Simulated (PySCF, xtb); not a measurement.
trifluoroiodomethane (CF3I), SMILES FC(F)(F)I.

GFN2-xTB in xtb 6.7.1 at its own geometry gives an orbital gap of 4.47 eV and a dipole moment of 0.84 D.

The structure is a stationary point at r2SCAN-D4/def2-SVP. The def2 effective core potentials stand for the cores of I; spin–orbit coupling is left out.

**Question.** What does r2SCAN/def2-TZVP in PySCF give? (The exact figures need the calculation; the answer reports its results.)

**Answer.** gap 4.59 eV (levels -7.30 and -2.71 eV), dipole 0.44 D.
